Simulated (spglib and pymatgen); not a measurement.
Simulated powder pattern, Fe Kα, λ = 1.93735 Å (kinematic, ideal powder, no thermal factors, no anomalous dispersion; the 14 strongest lines at most, above 1 %, up to 2θ = 90°):

| 2θ (°) | I/Imax (%) |
|---|---|
| 31.56 | 60 |
| 32.15 | 34 |
| 32.16 | 55 |
| 33.33 | 100 |
| 33.48 | 33 |
| 33.51 | 76 |
| 33.92 | 76 |
| 34.65 | 56 |
| 35.30 | 33 |
| 40.48 | 27 |
| 40.95 | 67 |
| 61.71 | 30 |
| 61.82 | 27 |
| 67.63 | 25 |

Q: Pick the candidate that matches the pattern.
A. TlBi3F10, Fm-3m (No. 225), a = b = c = 11.9987 Å, α = β = γ = 90.00°
B. GdHfF7, P2₁ (No. 4), a = 6.0742 Å, b = 5.7257 Å, c = 8.2406 Å, α = γ = 90.00°, β = 102.26°
C. HfTlF5, P2₁/c (No. 14), a = 7.4474 Å, b = 7.8469 Å, c = 7.8449 Å, α = γ = 90.00°, β = 116.91°
D. RbTlF4, Pca2₁ (No. 29), a = 8.4512 Å, b = 6.3389 Å, c = 8.6267 Å, α = β = γ = 90.00°

A: C, HfTlF5, P2₁/c (No. 14), a = 7.4474 Å, b = 7.8469 Å, c = 7.8449 Å, α = γ = 90.00°, β = 116.91°

Other candidates: RbTlF4, DFT-relaxed, Materials Project mp-1191979; TlBi3F10, DFT-relaxed, Materials Project mp-1208058; GdHfF7, DFT-relaxed, Materials Project mp-1212387.

Coordinates from mp-1212176 of the Materials Project (computed, not measured). Analysis: spglib and pymatgen, 0.01 Å.
